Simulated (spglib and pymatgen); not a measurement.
Space group R-3c, hexagonal axes (No. 167); a = b = 9.744 Å, c = 11.166 Å, α = β = 90.00°, γ = 120.00°

| atom | site | symmetry | x | y | z |
|---|---|---|---|---|---|
| Sr | 18e | .2 | 0.3627 | 0.3627 | 0.7500 |
| Co | 6a | 32 | 0.0000 | 0.0000 | 0.2500 |
| Ru | 6b | -3. | 0.0000 | 0.0000 | 0.0000 |
| O | 36f | 1 | 0.1764 | 0.0279 | 0.1115 |

Describe the stacking of atomic layers parallel to (110) and the surface mesh of an ideal cut.

Surface mesh 6.745 Å × 9.330 Å, angle 93.6°, area 62.81 Å². The stacking repeats (up to a lateral shift) every 4.872 Å. Layers (atoms within 0.1 Å grouped), per mesh:

```tsv
layer	height (Å)	atoms	gap to next (Å)
1	0.00	Sr2	0.18
2	0.18	O2	0.25
3	0.43	Sr	0.34
4	0.77	O2	0.41
5	1.18	O2	0.59
6	1.77	Co2 Ru2	0.59
7	2.35	O2	0.41
8	2.76	O2	0.34
9	3.10	Sr	0.25
10	3.35	O2	0.18
11	3.53	Sr2	1.34
```

The structure is the DFT-relaxed one (GGA, GGA+U or r2SCAN) of Materials Project entry mp-1191382. Analysis: spglib and pymatgen, 0.01 Å.
